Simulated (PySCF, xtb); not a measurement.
Ti(Cl)2(NH2) (Cl2H2NTi), SMILES [NH2][Ti]([Cl])[Cl] (connectivity only; charge and spin as stated), neutral, multiplicity 2. One conformer was computed; it need not be the lowest.

Harmonic wavenumbers (cm⁻¹) from GFN2-xTB run with xtb at its own minimum, in rising order: 81, 97, 104, 243, 346, 409, 457, 472, 643, 1477, 3316, 3339.

### Question
What does PBE-D3(BJ)/def2-SVP (PySCF) give at its own minimum? (The exact figures need the calculation; the answer reports its results.)

### Answer
88, 94, 130, 288, 372, 399, 493, 520, 719, 1424, 3439, 3540. Paired by order, the mean absolute difference is 54 cm⁻¹ and the zero-point energies are 15.7 and 16.5 kcal/mol.
